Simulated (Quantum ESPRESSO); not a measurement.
Output of a Quantum ESPRESSO run (abridged):

```
     Message from routine setup:
     using ibrav=0 with symmetry is DISCOURAGED, use correct ibrav instead
     G-vector sticks info
     --------------------
     sticks:   dense  smooth     PW     G-vecs:    dense   smooth      PW
     Sum         631     315    117                10149     3559     767

     bravais-lattice index     =            0
     lattice parameter (alat)  =       5.1456  a.u.
     unit-cell volume          =     104.8811 (a.u.)^3
     number of atoms/cell      =            1
     number of atomic types    =            1
     number of electrons       =        14.00
     number of Kohn-Sham states=           11
     kinetic-energy cutoff     =      40.0000  Ry
     charge density cutoff     =     320.0000  Ry
     scf convergence threshold =      1.0E-11
     mixing beta               =       0.7000
     number of iterations used =            8  plain     mixing
     Exchange-correlation= SLA  PW   PBE  PBE
                           (   1   4   3   4   0   0   0)

     crystal axes: (cart. coord. in units of alat)
               a(1) = (  -0.577350   0.577350   0.577350 )
               a(2) = (   0.577350  -0.577350   0.577350 )
               a(3) = (   0.577350   0.577350  -0.577350 )

     reciprocal axes: (cart. coord. in units 2 pi/alat)
               b(1) = (  0.000000  0.866025  0.866025 )
               b(2) = (  0.866025  0.000000  0.866025 )
               b(3) = (  0.866025  0.866025  0.000000 )

     ./W_pbe_v1.2.uspp.F.UPF
     Pseudo is Ultrasoft + core correction, Zval = 14.0
     Using radial grid of  923 points,  8 beta functions with:
     Q(r) pseudized with  6 coefficients,  rinner =    1.350   1.350   1.350
                                                       1.350   1.350   1.350
                                                       1.350

     atomic species   valence    mass     pseudopotential
     W                14.00   183.84000     W ( 1.00)

     48 Sym. Ops., with inversion, found

   Cartesian axes

     site n.     atom                  positions (alat units)
         1        W      tau(   1) = (   0.0000000   0.0000000   0.0000000  )

     number of k points=   120  Fermi-Dirac smearing, width (Ry)=  0.0073

     Number of k-points >= 100: set verbosity='high' to print them.

     Dense  grid:    10149 G-vectors     FFT dimensions: (  30,  30,  30)

     Smooth grid:     3559 G-vectors     FFT dimensions: (  24,  24,  24)

     Initial potential from superposition of free atoms

     starting charge      13.8997, renormalised to      14.0000

     negative rho (up, down):  6.557E-02 0.000E+00

     Self-consistent Calculation

     iteration #  1     ecut=    40.00 Ry     beta= 0.70
     Davidson diagonalization with overlap
     ethr =  1.00E-02,  avg # of iterations =  3.0

     Threshold (ethr) on eigenvalues was too large:
     Diagonalizing with lowered threshold

     Davidson diagonalization with overlap
     ethr =  3.63E-04,  avg # of iterations =  1.2

     negative rho (up, down):  6.677E-02 0.000E+00

     total energy              =    -159.12490170 Ry
     estimated scf accuracy    <       0.05352762 Ry

     iteration #  2     ecut=    40.00 Ry     beta= 0.70
     Davidson diagonalization with overlap
     ethr =  3.82E-04,  avg # of iterations =  2.1

     negative rho (up, down):  6.813E-02 0.000E+00

     total energy              =    -159.13572582 Ry
     estimated scf accuracy    <       0.00172668 Ry

     iteration #  3     ecut=    40.00 Ry     beta= 0.70
     Davidson diagonalization with overlap
     ethr =  1.23E-05,  avg # of iterations =  2.8

     negative rho (up, down):  6.851E-02 0.000E+00

     total energy              =    -159.13599622 Ry
     estimated scf accuracy    <       0.00009239 Ry

   [... 3 blocks of this kind left out ...]

     iteration #  7     ecut=    40.00 Ry     beta= 0.70
     Davidson diagonalization with overlap
     ethr =  1.89E-11,  avg # of iterations =  2.1

     negative rho (up, down):  6.840E-02 0.000E+00

     total energy              =    -159.13600166 Ry
     estimated scf accuracy    <          4.9E-11 Ry

     iteration #  8     ecut=    40.00 Ry     beta= 0.70
     Davidson diagonalization with overlap
     ethr =  3.48E-13,  avg # of iterations =  4.0

     negative rho (up, down):  6.840E-02 0.000E+00

     End of self-consistent calculation

     Number of k-points >= 100: set verbosity='high' to print the bands.

     the Fermi energy is    23.1671 ev

!    total energy              =    -159.13600166 Ry
     estimated scf accuracy    <          2.2E-12 Ry
     smearing contrib. (-TS)   =      -0.00109876 Ry
     internal energy E=F+TS    =    -159.13490290 Ry

     The total energy is F=E-TS. E is the sum of the following terms:
     one-electron contribution =     -13.16189044 Ry
     hartree contribution      =      15.37136049 Ry
     xc contribution           =     -41.29581251 Ry
     ewald contribution        =    -120.04856043 Ry

     convergence has been achieved in   8 iterations

     negative rho (up, down):  6.840E-02 0.000E+00

     Forces acting on atoms (cartesian axes, Ry/au):

     atom    1 type  1   force =     0.00000000    0.00000000    0.00000000

     Total force =     0.000000     Total SCF correction =     0.000000

     negative rho (up, down):  6.840E-02 0.000E+00
          total   stress  (Ry/bohr**3)                   (kbar)     P=       90.14
   0.00061274   0.00000000   0.00000000           90.14        0.00        0.00
  -0.00000000   0.00061274  -0.00000000           -0.00       90.14       -0.00
  -0.00000000  -0.00000000   0.00061274           -0.00       -0.00       90.14

   JOB DONE.
```

What input produced this log?

Other spellings and defaults could give the same log, and not every line can be read from it. The input that was run (DFT, PBE, plane waves, SSSP 1.1.2 efficiency (PBE) pseudopotentials):

```fortran
&control
    calculation = 'scf'
    prefix = 'scf'
    outdir = './out'
    pseudo_dir = './'
    tprnfor = .true.
    tstress = .true.
/
&system
    ibrav = 0
    nat = 1
    ntyp = 1
    ecutwfc = 40
    ecutrho = 320
    occupations = 'smearing'
    smearing = 'fd'
    degauss = 0.0073499
/
&electrons
    conv_thr = 1.0e-11
/
ATOMIC_SPECIES
W    183.8400  W_pbe_v1.2.uspp.F.UPF
CELL_PARAMETERS angstrom
  -1.5721000000     1.5721000000     1.5721000000
   1.5721000000    -1.5721000000     1.5721000000
   1.5721000000     1.5721000000    -1.5721000000
ATOMIC_POSITIONS alat
W     0.0000000000    0.0000000000    0.0000000000
K_POINTS automatic
15 15 15  0 0 0
```

The starting cell has typed, rounded lattice constants, without a prior relaxation at this level. Its lattice was rescaled by up to half a per cent. Spin polarisation is off. With a pressure of about 9 GPa the cell is away from its equilibrium volume at this level.
